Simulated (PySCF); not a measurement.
BH₃Na, SMILES [Na][BH3-], charge -1. Atoms are numbered in the order given.

```xyz
5

B      0.0000     0.0000    -1.7029
Na     0.0000     0.0000     1.2597
H      1.0367    -0.5985    -1.7808
H      0.0000     1.1971    -1.7808
H     -1.0367    -0.5985    -1.7808
```
Charge -1, spin multiplicity 1.

The structure is a stationary point at B3LYP-D3(BJ)/def2-TZVPD.

The numbers are results of PySCF with r2SCAN/def2-TZVPD, not measurements.

Mulliken values depend strongly on the basis, most of all with diffuse functions as here. ESP charges are fitted to the potential on shells at 1.4 to 2.0 van der Waals radii. Atomic charges (e):

```
atom  meta-Löwdin    IAO  ESP fit  Mulliken
----  -----------  -----  -------  --------
B1     (withheld)  -0.52    -0.81     -0.37
Na2    (withheld)  -0.43    -0.59     -0.50
H3     (withheld)  -0.01     0.13     -0.05
H4     (withheld)  -0.01     0.13     -0.05
H5     (withheld)  -0.01     0.13     -0.05
```

### Question
Complete the blanks. (An estimate is asked for; the answer gives what the named calculation found.)

### Answer

- B1, meta-Löwdin: -0.49
- Na2, meta-Löwdin: -0.47
- H3, meta-Löwdin: -0.01
- H4, meta-Löwdin: -0.01
- H5, meta-Löwdin: -0.01
